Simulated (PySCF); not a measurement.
Gas-phase reaction: InH2Cl + ClF → InCl2 + HF + H

Method: PySCF energies (xtb for GFN2) plus ideal-gas RRHO corrections (1 bar). † marks an energy on the PBE0/def2-TZVP geometry and frequencies; other levels use their own. MP2 freezes the core. Open shells (unrestricted): InCl2 (multiplicity 2), H (multiplicity 2); the rest are closed-shell singlets. GFN2 has no spin-polarisation term. In: scalar-relativistic def2 core potential, no spin-orbit coupling. InH2Cl, InCl2: computed as isolated molecules; such fragments, hydroxides, amides, oligomers or adducts are transient or little studied in the gas. MP2 isn't extrapolated to the basis-set limit; its ΔH°(298 K) is -168.2 kJ in def2-SVP and -156.3 kJ in def2-TZVPP. The harmonic model lacks anharmonicity and excited electronic states, which grow with temperature; levels with a mode under 35 cm⁻¹ are left out. Soft modes under 120 cm⁻¹ make the harmonic entropy rough for InCl2.

ΔH° and ΔS° at 298 K: BLYP/def2-TZVP† -110 kJ, 109 J/K; GFN2-xTB -16 kJ, 113 J/K; M06-2X/def2-TZVP† -143 kJ, 109 J/K; MP2/def2-SVP† -168 kJ, 109 J/K.

Task: With the heat capacities included, give log10 K (1 bar) at 600, 1000, 1200, 1600, 2500 K from BLYP/def2-TZVP†, GFN2-xTB, M06-2X/def2-TZVP†, MP2/def2-SVP†.

Result: 
| T (K) | BLYP/def2-TZVP† | GFN2-xTB | M06-2X/def2-TZVP† | MP2/def2-SVP† |
|---|---|---|---|---|
| 600 | 15.4 | 7.4 | 18.3 | 20.5 |
| 1000 | 11.7 | 6.9 | 13.4 | 14.7 |
| 1200 | 10.8 | 6.8 | 12.2 | 13.3 |
| 1600 | 9.6 | 6.6 | 10.7 | 11.5 |
| 2500 | 8.3 | 6.4 | 9.0 | 9.5 |
